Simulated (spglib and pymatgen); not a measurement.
```cif
data_La2Lu6S12
_chemical_formula_sum 'La2 Lu6 S12'
_space_group_name_H-M_alt 'P21/m'
_space_group_IT_number 11
_space_group_name_Hall '-P 2yb'
_cell_length_a 10.94170
_cell_length_b 3.93738
_cell_length_c 11.17570
_cell_angle_alpha 90.000
_cell_angle_beta 109.041
_cell_angle_gamma 90.000
loop_
_atom_site_label
_atom_site_type_symbol
_atom_site_symmetry_multiplicity
_atom_site_Wyckoff_symbol
_atom_site_fract_x
_atom_site_fract_y
_atom_site_fract_z
_atom_site_occupancy
La1 La 2 e 0.44780 0.25000 0.80270 1
Lu1 Lu 2 e 0.17770 0.75000 0.00040 1
Lu2 Lu 2 e 0.05330 0.25000 0.66580 1
Lu3 Lu 2 e 0.33830 0.25000 0.41080 1
S1 S 2 e 0.02230 0.25000 0.88860 1
S2 S 2 e 0.29900 0.75000 0.25140 1
S3 S 2 e 0.10840 0.25000 0.44440 1
S4 S 2 e 0.58160 0.25000 0.41090 1
S5 S 2 e 0.77390 0.25000 0.23150 1
S6 S 2 e 0.37600 0.25000 0.03630 1
```

Compute the powder pattern for Mo Kα radiation (λ = 0.71073 Å).

Simulated powder pattern, Mo Kα, λ = 0.71073 Å (kinematic, ideal powder, no thermal factors, no anomalous dispersion; the 30 strongest lines at most, above 1 %, up to 2θ = 45°):

```json
[
 {"2θ (°)": "7.56", "I/Imax (%)": "29", "hkl": "(-2 0 1)"},
 {"2θ (°)": "10.95", "I/Imax (%)": "75", "hkl": "(-1 0 3)"},
 {"2θ (°)": "11.05", "I/Imax (%)": "19", "hkl": "(011)"},
 {"2θ (°)": "11.18", "I/Imax (%)": "100", "hkl": "(-3 0 1)"},
 {"2θ (°)": "11.31", "I/Imax (%)": "23", "hkl": "(-1 1 1)"},
 {"2θ (°)": "11.58", "I/Imax (%)": "18", "hkl": "(003)"},
 {"2θ (°)": "12.16", "I/Imax (%)": "74", "hkl": "(111)"},
 {"2θ (°)": "12.72", "I/Imax (%)": "44", "hkl": "(202)"},
 {"2θ (°)": "12.76", "I/Imax (%)": "52", "hkl": "(-1 1 2)"},
 {"2θ (°)": "13.03", "I/Imax (%)": "22", "hkl": "(210)"},
 {"2θ (°)": "13.77", "I/Imax (%)": "27", "hkl": "(-2 1 2)"},
 {"2θ (°)": "14.31", "I/Imax (%)": "71", "hkl": "(211)"},
 {"2θ (°)": "14.89", "I/Imax (%)": "18", "hkl": "(-2 0 4)"},
 {"2θ (°)": "15.56", "I/Imax (%)": "26", "hkl": "(013)"},
 {"2θ (°)": "15.75", "I/Imax (%)": "47", "hkl": "(310)+(-3 1 2)"},
 {"2θ (°)": "16.13", "I/Imax (%)": "23", "hkl": "(-3 0 4)+(302)"},
 {"2θ (°)": "16.97", "I/Imax (%)": "26", "hkl": "(113)"},
 {"2θ (°)": "18.17", "I/Imax (%)": "24", "hkl": "(-4 0 4)+(-2 1 4)"},
 {"2θ (°)": "18.93", "I/Imax (%)": "29", "hkl": "(410)"},
 {"2θ (°)": "19.20", "I/Imax (%)": "21", "hkl": "(-3 1 4)+(312)"},
 {"2θ (°)": "19.32", "I/Imax (%)": "67", "hkl": "(-4 1 3)"},
 {"2θ (°)": "20.10", "I/Imax (%)": "43", "hkl": "(114)"},
 {"2θ (°)": "20.80", "I/Imax (%)": "50", "hkl": "(020)"},
 {"2θ (°)": "21.13", "I/Imax (%)": "40", "hkl": "(-2 1 5)"},
 {"2θ (°)": "21.38", "I/Imax (%)": "28", "hkl": "(501)"},
 {"2θ (°)": "23.56", "I/Imax (%)": "22", "hkl": "(-1 2 3)"},
 {"2θ (°)": "23.67", "I/Imax (%)": "31", "hkl": "(-3 2 1)"},
 {"2θ (°)": "24.45", "I/Imax (%)": "18", "hkl": "(222)"},
 {"2θ (°)": "29.07", "I/Imax (%)": "19", "hkl": "(-7 1 4)"},
 {"2θ (°)": "30.00", "I/Imax (%)": "21", "hkl": "(521)"}
]
```

Coordinates from mp-1106254 of the Materials Project (computed, not measured). Worked out with spglib and pymatgen to 0.01 Å.
